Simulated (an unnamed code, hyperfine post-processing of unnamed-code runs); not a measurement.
# A contact shift by hand: 29Si in MnSi2O5

A spin-polarised calculation (DFT, PBEsol+U, plane-wave PAW, default files (PAW set soft_2), collinear spin, scalar-relativistic; the unnamed code) with all Mn moments parallel (S = 2.5 each) puts a spin density ρ↑ − ρ↓ of 0.0597 e/Å³, counted along the moments, at one Si nucleus (5 Mn through links of 95° (2) and 111 to 114° (4)). Take g = 2, spin-only moments and Θ = 0 K (a pure Curie law); γ/2π of 29Si is -8.4655 MHz/T.

**Task.** Find the contact field, the hyperfine constant and the contact shift at 320 K and 290 K, supposing that the crystal is a paramagnet with these local moments at both.

1. A spin density ρ_s carries a moment density μB ρ_s, and the contact field is B_c = (2μ₀/3) μB ρ_s. For 1 e/Å³ that is 7.769 T, so B_c = 0.4638 T.

2. With H = A S·I summed over the ions, A = γB_c/(2πS) = -8.4655 × 0.4638 / 2.5 = -1.57 MHz.

3. In a field B0 the paramagnet reaches only a fraction of saturation, M/M_sat = g μB (S + 1) B0 / [3 k_B (T − Θ)]. At 320 K this is 4.8979e-03 per tesla, or 5.73 % at 11.7 T.

4. The shift is that fraction of B_c over B0, so B0 drops out: δ = 0.4638 × 4.8979e-03 × 10⁶ = 2270 ppm at 320 K.

5. At 290 K it scales by (320 − Θ)/(290 − Θ) = 1.103, to 2510 ppm.

6. The sign says that the spin at the nucleus is parallel to the Mn moments, as where half-filled orbitals delocalise onto the site. Over this level and the 2 others of the session's ladder with the same moment and an open gap (any hybrids aside), the field runs from 0.310 to 0.464 T. Orbital and pseudocontact parts are not included.

Wall times in the study that this comes from, which may hold more runs than are used here (unnamed code, MnSi2O5, 16 atoms), all on 4 threads of Arm Neoverse V2, shared host:

| run | level | k-mesh | cutoff | runs | wall time |
| --- | --- | --- | --- | --- | --- |
| relaxation of atoms and fields at the nuclei | PBEsol+U, spin-polarised | 4×4×4 | 420 eV | 1 | 23 s |
| SCF and fields at the nuclei | PBEsol+U, spin-polarised | 5×5×4 | 420 eV | 2 | 19 to 30 s each |
| SCF and fields at the nuclei | r2SCAN, spin-polarised | 5×5×4 | 500 eV | 1 | 34 s |
| SCF and fields at the nuclei | r2SCAN+U, spin-polarised | 5×5×4 | 500 eV | 1 | 34 s |
| SCF and fields at the nuclei (altered settings) | PBEsol+U, spin-polarised | 6×6×5 | 420 eV | 1 | 29 s |

[Hosts, paths, dates, database ids (printed as entryN), source tags and the programs' standing remarks are cut or masked in the printed files.]
